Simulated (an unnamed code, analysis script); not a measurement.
Entries from a set of simulations; values are calculated unless marked as measured.

```
! title: Collinear and non-collinear states of a linear W chain, spacing 3.025 Å
! method: PBE, PAW set soft_1; spinors, patterns of moment directions started one by one (and 2 further levels or steps)
! program: the unnamed code and analysis script 1
! settings of one run: cutoff 420 eV, 1×1×12 k-mesh, Fermi-Dirac occupations, smearing width 0.1 eV, patterns started 6
! notes: Without spin–orbit coupling only the angles between moments count. Only the listed patterns were tried. The cell was taken as built, with atoms unrelaxed. In doubt: the program’s search for lower states was switched off, so a lower magnetic state than those reached may exist.
! lowest state found: coplanar compensated
! mean cosine between nearest magnetic neighbours there: -0.5
! net moment of the lowest state: 0.002 μB a cell
! mean moment in the lowest state: 3.09 μB
CELL_PARAMETERS angstrom
12.00000 0.00000 0.00000
0.00000 12.00000 0.00000
0.00000 0.00000 9.07500
ATOMIC_POSITIONS crystal
W 0.50000 0.50000 0.00000
W 0.50000 0.50000 0.33333
W 0.50000 0.50000 0.66667
```

Wall times in the study that this comes from, which may hold more runs than are used here (unnamed code, W, 3 atoms, cutoff 420 eV), on shared hosts:

| run | level | k-mesh | hardware | runs | wall time |
| --- | --- | --- | --- | --- | --- |
| SCF | PBE, spin-polarised | 1×1×3 | 4 threads of Arm Neoverse V2 | 1 | 4.7 s |
| SCF, from a saved state | PBE, spin-polarised | 1×1×12 | 4 threads of Arm Neoverse V2 | 1 | 6.3 s |
| SCF | PBE, noncollinear | 1×1×12 | 2 threads of Arm Neoverse V2 | 6 | 48 s to 9.3 min each |

Each time is that of one step. Some steps read the files of earlier runs, which need not all be listed here.

[Logs and program files are shortened in this print: banners, set-up blocks, solver, clock and traceback lines can be left out without a mark of their own.]

[Logs are printed without paths, hosts, clocks, repeated set-up lines and the standing remarks that a program may print on its own settings, such as how far it seeks lower states.]

[Hosts, paths, dates, database ids (printed as entryN), source tags and the programs' standing remarks are cut or masked in the printed files.]
